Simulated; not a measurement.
C₃H₈O, charge +1, doublet, at a GFN2-xTB geometry (a state made from the parent by changing its charge; the spin is typed, not shown lowest); the program with MP2/pcseg-1.

The input:
Input for the program:
```yaml
crystal:
  periodic: [false, false, false]
  atoms:
    - {symbol: C, position_ang: [-1.11686068, 0.91448982, -0.18267305]}
    - {symbol: C, position_ang: [-0.00600462, -0.10553909, -0.23022074]}
    - {symbol: C, position_ang: [1.42178445, 0.38014405, 0.02525684]}
    - {symbol: O, position_ang: [-0.23004934, -1.29325109, 0.38519967]}
    - {symbol: H, position_ang: [-0.85733112, 1.80854267, -0.74313154]}
    - {symbol: H, position_ang: [-1.30269267, 1.20090080, 0.85824662]}
    - {symbol: H, position_ang: [-2.06150487, 0.52287621, -0.56590955]}
    - {symbol: H, position_ang: [0.10248991, -0.34324818, -1.33571515]}
    - {symbol: H, position_ang: [1.48797609, 0.65481127, 1.08373012]}
    - {symbol: H, position_ang: [2.15372029, -0.41439145, -0.12331973]}
    - {symbol: H, position_ang: [1.67146351, 1.23495232, -0.59517657]}
    - {symbol: H, position_ang: [-1.14724139, -1.45300350, 0.66550005]}
basis:
  gaussian:
    orbitals: pcseg-1.json
total_charge: 1
magnetization: {spin_polarized: true, initial_magnetization: 1}
correlation: {method: mp2}
```
The basis file holds pcseg-1 in the JSON format of the Basis Set Exchange.

What the program printed (banner, timings and long lists left out):

```
Functional definition: HF
1024 factors; integrals over basis functions are off by at most 1.1e-3 eV
mean field evaluation 1: about -5238.3113 eV, gradient 3.3e1 eV
mean field evaluation 2: about -5238.3172 eV, gradient 3.3e1 eV
mean field evaluation 4: about -5243.5450 eV, gradient 3.8e0 eV
mean field evaluation 8: about -5243.8622 eV, gradient 1.1e0 eV
mean field evaluation 16: about -5244.0210 eV, gradient 3.8e-3 eV
mean field -5244.02103318 eV, -192.7142184443 hartree, gradient 7.5e-6 eV, S^2 0.770742; 0 other end points of the search recorded, 0 dependent functions left out
4 core orbitals not correlated
reference -5244.02103318 eV, -192.7142184443 hartree; 13, 12 occupied and 79, 80 virtual orbitals, 1024 factors
second order -16.17113911 eV of doubles, -0.00000000 eV of singles
Total energy: -5260.19217230 eV, -193.3084968455 hartree
```
